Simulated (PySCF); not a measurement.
Gas-phase reaction: 2 TaOF3 + 4 HF = 2 TaF5 + 4 H + O2

Method: PySCF energies (xtb for GFN2) plus ideal-gas RRHO corrections (1 bar). † marks an energy on the PBE0/def2-TZVP geometry and frequencies; other levels use their own. CCSD(T) freezes the core. Open shells (unrestricted): H (multiplicity 2), O2 (multiplicity 3); the rest are closed-shell singlets. GFN2 has no spin-polarisation term. Ta: scalar-relativistic def2 core potential, no spin-orbit coupling. TaOF3: computed as isolated molecules; such fragments, hydroxides, amides, oligomers or adducts are transient or little studied in the gas. CCSD(T) isn't extrapolated to the basis-set limit; its ΔH°(298 K) is 892.3 kJ in def2-SVP and 1014.0 kJ in def2-TZVPP. The harmonic model lacks anharmonicity and excited electronic states, which grow with temperature; levels with a mode under 35 cm⁻¹ are left out. Soft modes under 120 cm⁻¹ make the harmonic entropy rough for TaF5. Warning, large T1 diagnostic: TaOF3 (CCSD(T)/def2-SVP†).

ΔH° and ΔS° at 298 K: BLYP/def2-TZVP† 946 kJ, 17 J/K; CCSD(T)/def2-SVP† 892 kJ, 17 J/K; CCSD(T)/def2-TZVPP† 1014 kJ, 17 J/K; GFN2-xTB 711 kJ, 8 J/K; M06-2X/def2-TZVP† 973 kJ, 17 J/K.

Task: With the heat capacities included, give log10 K (1 bar) at 500, 800, 1000, 1600, 2000 K from BLYP/def2-TZVP†, CCSD(T)/def2-SVP†, CCSD(T)/def2-TZVPP†, GFN2-xTB, M06-2X/def2-TZVP†.

Result: 
| T (K) | BLYP/def2-TZVP† | CCSD(T)/def2-SVP† | CCSD(T)/def2-TZVPP† | GFN2-xTB | M06-2X/def2-TZVP† |
|---|---|---|---|---|---|
| 500 | -97.7 | -92.1 | -104.8 | -73.6 | -100.6 |
| 800 | -60.1 | -56.6 | -64.5 | -45.2 | -61.9 |
| 1000 | -47.4 | -44.6 | -50.9 | -35.5 | -48.8 |
| 1600 | -28.0 | -26.2 | -30.2 | -20.7 | -28.9 |
| 2000 | -21.4 | -20.0 | -23.2 | -15.7 | -22.1 |
